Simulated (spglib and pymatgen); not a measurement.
BPd6 in C2/c

Space group C2/c (No. 15); a = 4.950 Å, b = 8.552 Å, c = 9.447 Å, α = γ = 90.00°, β = 99.98°

```tsv
atom	site	symmetry	x	y	z
B	4e	2	0.0000	0.0824	0.2500
Pd	8f	1	0.1280	0.0875	0.6221
Pd	8f	1	0.1165	0.5829	0.1226
Pd	8f	1	0.1287	0.2537	0.1225
```

Task: Do the factor-group analysis of the Γ-point phonons.

Result: Point group 2/m, 14 atoms in the primitive cell, 42 modes. Γ = 10Ag + 11Bg + 10Au + 11Bu. Acoustic: Au + 2Bu. IR active: 9Au + 9Bu. Raman active: 10Ag + 11Bg. Silent: none. (Labels as in phonopy's character tables, standard setting.)

The structure is the DFT-relaxed one (GGA, GGA+U or r2SCAN) of Materials Project entry mp-1214755. (spglib and pymatgen; tolerance 0.01 Å.)
